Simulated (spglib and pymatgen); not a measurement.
## LiTbS2 in R-3m

Space group R-3m, hexagonal axes (No. 166); a = b = 3.920 Å, c = 18.419 Å, α = β = 90.00°, γ = 120.00°

| atom | site | symmetry | x | y | z |
|---|---|---|---|---|---|
| Li | 3a | -3m | 0.0000 | 0.0000 | 0.0000 |
| Tb | 3b | -3m | 0.0000 | 0.0000 | 0.5000 |
| S | 6c | 3m | 0.0000 | 0.0000 | 0.2506 |

Question: Expand the sites to the full conventional cell.

Answer: 12 atoms, in fractional coordinates:

```csv
atom,x,y,z
Li,0.0000,0.0000,0.0000
Li,0.3333,0.6667,0.6667
Li,0.6667,0.3333,0.3333
Tb,0.0000,0.0000,0.5000
Tb,0.3333,0.6667,0.1667
Tb,0.6667,0.3333,0.8333
S,0.0000,0.0000,0.2506
S,0.0000,0.0000,0.7494
S,0.3333,0.6667,0.4161
S,0.3333,0.6667,0.9173
S,0.6667,0.3333,0.0827
S,0.6667,0.3333,0.5839
```

Structure: Materials Project mp-1222297, relaxed with DFT. By spglib and pymatgen, symprec 0.01 Å.
